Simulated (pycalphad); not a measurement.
Source of the numbers: pycalphad with the COST 507 light-alloy database (1999); pressure 1 atm. The database dates from 1999; later assessments differ in places, in temperatures and in the compounds included. Phase fractions are per mole of atoms.

**Question.** Give the equilibrium state of Cu-83.25Mg (at.%) at 427 °C.

**Answer.** CUMG2, fraction 0.502, with 66.7 Mg at.%; hcp, fraction 0.498, with 99.98 Mg at.%.

Database names, with the compositions (at.%) that they take in these runs: CUMG2: Mg 67 Cu 33.
